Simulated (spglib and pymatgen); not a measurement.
## DySi2Rh3: a form to analyse

A powder of DySi2Rh3 is hexagonal.

Simulated powder pattern, Mo Kα, λ = 0.71073 Å (kinematic, ideal powder, no thermal factors, no anomalous dispersion; the 18 strongest lines at most, above 1 %, up to 2θ = 45°):

```csv
2θ (°),I/Imax (%)
14.11,93
14.89,9.0
17.22,100
18.66,83
20.57,20
22.46,22
25.49,37
28.33,25
28.44,47
30.05,28
33.34,16
34.83,12
37.28,10
37.84,26
39.80,9.1
41.33,8.0
41.77,14
41.85,13
```

Task: Assign Miller indices and find the cell.

Result: Centring P, a = b = 5.483 Å, c = 3.649 Å, α = β = 90.00°, γ = 120.00°. Lines: 14.11° (1 0 -1 1), 14.89° (1 1 -2 0), 17.22° (2 0 -2 0), 18.66° (1 1 -2 1), 20.57° (2 0 -2 1), 22.46° (0002), 25.49° (2 1 -3 1), 28.33° (3 0 -3 1), 28.44° (2 0 -2 2), 30.05° (2 2 -4 0), 33.34° (3 1 -4 1), 34.83° (4 0 -4 0), 37.28° (1 1 -2 3), 37.84° (2 2 -4 2), 39.80° (3 2 -5 1), 41.33° (2 1 -3 3), 41.77° (4 1 -5 1), 41.85° (4 0 -4 2). The structure behind the pattern has space group P6/mmm (No. 191); the lines alone need not fix it.

The structure is the DFT-relaxed one (GGA, GGA+U or r2SCAN) of Materials Project entry mp-30621. By spglib and pymatgen, symprec 0.01 Å.
